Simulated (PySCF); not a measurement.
Precursor series Zr OH-NH2. Gas-phase values, no solvent. One relaxed conformer stands for each flexible species; it need not be the lowest.

Method: PBE-D3(BJ)/def2-TZVP // PBE-D3(BJ)/def2-SVP (PySCF). 

```tsv
species	mean distance from the central atom to its bonded neighbours (Å)	charge on the central atom (Mulliken) (e)	coordination number	HOMO–LUMO gap (eV)	LUMO (eV)
0 of 4 OH replaced by NH2 ([Zr(OH)4])	1.939	…	4	6.12	-0.64
1 of 4 OH replaced by NH2	1.975	1.57	4	4.84	-0.73
2 of 4 OH replaced by NH2	2.004	1.54	4	4.55	…
3 of 4 OH replaced by NH2	…	1.53	4	4.65	…
4 of 4 OH replaced by NH2	…	1.51	4	4.50	…
```

Question: Fill in the missing entries.

Answer: 
- 0 of 4 OH replaced by NH2 ([Zr(OH)4]), charge on the central atom (Mulliken) (e): 1.62
- 2 of 4 OH replaced by NH2, LUMO (eV): -0.78
- 3 of 4 OH replaced by NH2, mean distance from the central atom to its bonded neighbours (Å): 2.030
- 3 of 4 OH replaced by NH2, LUMO (eV): -0.68
- 4 of 4 OH replaced by NH2, mean distance from the central atom to its bonded neighbours (Å): 2.059
- 4 of 4 OH replaced by NH2, LUMO (eV): -0.84
